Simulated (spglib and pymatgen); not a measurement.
Simulated powder pattern, Fe Kα, λ = 1.93735 Å (kinematic, ideal powder, no thermal factors, no anomalous dispersion; the 14 strongest lines at most, above 1 %, up to 2θ = 90°):

```
2θ (°)  I/Imax (%)
------  ----------
19.89           92
24.03           45
26.14           57
26.20           37
28.83          100
30.76           39
31.99           48
35.80           45
38.39           44
40.34           64
41.32           61
41.80           49
43.05           35
43.85           55
```

**Question.** Pick the candidate that matches the pattern.
(A) AlTlCl4, Pnma (No. 62), a = 10.8047 Å, b = 7.0311 Å, c = 9.3074 Å, α = β = γ = 90.00°
(B) Tl3BiCl6, P4₂/m (No. 84), a = b = 8.9728 Å, c = 7.5041 Å, α = β = γ = 90.00°
(C) Tl6SCl4, P4/mnc (No. 128), a = b = 8.5128 Å, c = 9.2712 Å, α = β = γ = 90.00°
(D) Eu(AlCl4)2, P2/c (No. 13), a = 7.2633 Å, b = 7.0055 Å, c = 12.6154 Å, α = γ = 90.00°, β = 94.63°

**Answer.** A, AlTlCl4, Pnma (No. 62), a = 10.8047 Å, b = 7.0311 Å, c = 9.3074 Å, α = β = γ = 90.00°

Other candidates: Eu(AlCl4)2, DFT-relaxed, Materials Project mp-30022; Tl6SCl4, DFT-relaxed, Materials Project mp-28242; Tl3BiCl6, DFT-relaxed, Materials Project mp-980659.

Coordinates from mp-567716 of the Materials Project (computed, not measured). Analysis: spglib and pymatgen, 0.01 Å.
